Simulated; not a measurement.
Space group Pm-3m (No. 221); a = b = c = 3.265 Å, α = β = γ = 90.00°

```tsv
atom	site	symmetry	x	y	z
Mg	1a	m-3m	0.0000	0.0000	0.0000
S	1b	m-3m	0.5000	0.5000	0.5000
```

In a 2×2×2 supercell of the conventional cell, repeated periodically, the Mg atom at (0.0000, 0.0000, 0.0000) of the first cell is replaced by Sc; no atom relaxes.

### Question
What space group results, and how do the sites split?

### Answer
Cubic, point group m-3m (order 48, from 48), Pearson symbol cP16. (No energy is implied.) Sites in one of the equivalent settings:

Space group Pm-3m (No. 221); a = b = c = 6.529 Å, α = β = γ = 90.00°

| atom | site | symmetry | x | y | z |
|---|---|---|---|---|---|
| Sc | 1a | m-3m | 0.0000 | 0.0000 | 0.0000 |
| Mg | 3d | 4/mm.m | 0.0000 | 0.0000 | 0.5000 |
| Mg | 3c | 4/mm.m | 0.0000 | 0.5000 | 0.5000 |
| Mg | 1b | m-3m | 0.5000 | 0.5000 | 0.5000 |
| S | 8g | .3m | 0.2500 | 0.2500 | 0.2500 |

Cell and atoms are relaxed ones (r2SCAN, not spin-polarised, no dispersion term). These elements were put into this structure type; it need not be a real phase. (spglib and pymatgen; tolerance 0.01 Å.)
